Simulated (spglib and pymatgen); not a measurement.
NaSnAu: orthorhombic, a = 7.5293 Å, b = 4.5836 Å, c = 8.1022 Å, α = 90.00°, β = 90.00°, γ = 90.00°.

### Question
Give the spacings of the planes (-1 2 1) and (231) and the angle between them.

### Answer
d(-1 2 1) = 2.116 Å, d(231) = 1.395 Å, angle between normals 38.4°; both lie in the zone [-1 3 -7].

### Question
Compute d for (3 2 -1) and (-1 3 -1) and their interplanar angle.

### Answer
d(3 2 -1) = 1.657 Å, d(-1 3 -1) = 1.472 Å, angle between normals 52.8°; both lie in the zone [1 4 11].

### Question
Give the spacings of the planes (-1 0 2) and (3 3 -2) and the angle between them.

### Answer
d(-1 0 2) = 3.567 Å, d(3 3 -2) = 1.242 Å, angle between normals 120.3°; both lie in the zone [-6 4 -3].

Structure: Materials Project mp-11253, relaxed with DFT. Worked out with spglib and pymatgen to 0.01 Å.
